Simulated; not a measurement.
Worked example: self-consistent single point of the (100) slab of GePd (parent structure as set up here; 8 atoms in the cell) in the unnamed code.

Method of the run: PBE (plane waves, PAW; the unnamed code).

```
PdGe
1.0
    3.43759     0.00000     0.00000
    0.00000     3.35492     0.00000
    0.00000     0.00000    23.92340
Ge Pd
4 4
Direct
  0.16928   0.50250   0.29319
  0.66719   0.49819   0.41649
  0.16360   0.49681   0.54169
  0.67701   0.49403   0.66642
  0.66000   0.99950   0.33492
  0.16417   0.00321   0.45798
  0.66611   0.00153   0.58334
  0.16598   0.00422   0.70598
```

Reference input (self-consistent single point, DFT, PBE, plane waves, default PAW files): basis.ecutwfc = 420 eV; kpoints.mp_grid.grid = 7 7 1; hamiltonian.xc = pbe; hamiltonian.pseudopotentials = {kind: paw} (the program's default PAW files); scf.occupations.method = fermi_dirac; scf.occupations.width = 0.1 eV. This run's input differs from it in these lines:

Input for the unnamed code:
```diff
@@ -22,3 +22,3 @@
 scf:
-  occupations: { method: fermi_dirac, width: 0.1 }
+  occupations: { method: fermi_dirac, width: 0.3 }
 output:
```

The program printed (abridged):

```
SCF iter   1: F=—  HF=-45072.818463 eV  |F-HF|=—  |Δ(HF+E_count)|=         —  Δρ=3.71e-3  dr2=4.62e-1  ethr=1.77e-3  ⟨swp⟩=9.0  Hψ=9528  notcnv=0
all-band conjugate gradients solve this SCF's bands
preconditioner: auto → LDOS
SCF iter   2: F=—  HF=-45072.807278 eV  |F-HF|=—  |Δ(HF+E_count)|=   1.12e-2  Δρ=1.44e-3  dr2=1.20e-2  ethr=3.61e-4  ⟨swp⟩=1.0  Hψ=2450  notcnv=0
SCF iter   3: F=—  HF=-45072.805727 eV  |F-HF|=—  |Δ(HF+E_count)|=   1.55e-3  Δρ=8.89e-4  dr2=3.82e-3  ethr=9.36e-6  ⟨swp⟩=2.8  Hψ=3631  notcnv=0
SCF iter   4: F=—  HF=-45072.805082 eV  |F-HF|=—  |Δ(HF+E_count)|=   6.46e-4  Δρ=1.02e-4  dr2=1.04e-4  ethr=2.98e-6  ⟨swp⟩=2.0  Hψ=3248  notcnv=0
SCF iter   5: F=—  HF=-45072.805074 eV  |F-HF|=—  |Δ(HF+E_count)|=   7.76e-6  Δρ=3.76e-5  dr2=5.94e-6  ethr=8.12e-8  ⟨swp⟩=2.0  Hψ=2778  notcnv=0
SCF iter   6: F=—  HF=-45072.805282 eV  |F-HF|=—  |Δ(HF+E_count)|=   2.08e-4  Δρ=1.33e-5  dr2=7.72e-7  ethr=4.64e-9  ⟨swp⟩=2.2  Hψ=3477  notcnv=0
SCF iter   7: F=-45072.805282 eV  HF=-45072.805282 eV  |F-HF|=2.47e-8  |Δ(HF+E_count)|=   4.92e-9  Δρ=3.40e-6  dr2=3.69e-8  ethr=7.81e-11  ⟨swp⟩=10.4  Hψ=11043  notcnv=0
SCF 1 converged in 7 iterations: F = -45072.805282 eV  dr2 = 3.69e-8
Free energy (F): -45072.805282 eV
Internal energy: -45071.690293 eV  (E = F + TS)
E sigma→0 (E₀):  -45072.247788 eV
Entropy (-TS):   -1.114988 eV (-139.374 meV/atom)
Fermi energy:    5.108732 eV
--- Forces (eV/Å), atoms counted from 1 ---
  atom   1  Ge    -0.11292216    -0.02942834    -0.32535233
  atom   2  Ge    -0.04686943     0.05198076    -0.09452144
  atom   3  Ge     0.03514925     0.05888966    -0.02625298
  atom   4  Ge    -0.13322437     0.13883769     0.71348630
  atom   5  Pd     0.11413695     0.01233532     0.30654384
  atom   6  Pd     0.03995200    -0.05949172     0.12099145
  atom   7  Pd    -0.02843638    -0.06848723     0.01345831
  atom   8  Pd     0.13221624    -0.10463556    -0.70836438
--- Stress (GPa, compression-positive) ---
       -1.075041      -0.014117       0.151490
       -0.014117      -1.116202       0.007035
        0.151490       0.007035      -0.106294
  P = ⅓ Tr σ = -0.7658 GPa (-7.658 kbar)
  The stress holds the Pulay correction. Without it, at fixed plane waves, as pw.x and ABINIT print it: P = -0.7929 GPa
```

The run converged in 7 iterations. Against the reference run the free energy goes down by 58.0 meV/atom and the largest force goes from 0.853 to 0.739 eV/Å.

The starting cell was generated: these elements placed on a structure prototype, without a prior relaxation; it need not be a known phase or ordering of this composition. The slab is cut from that crystal, and its faces are unrelaxed. Its atoms were displaced at random. Spin polarisation is off. The two faces of this cut differ, and no dipole correction was used.

Cost on one core of a shared machine: roughly 40 s.
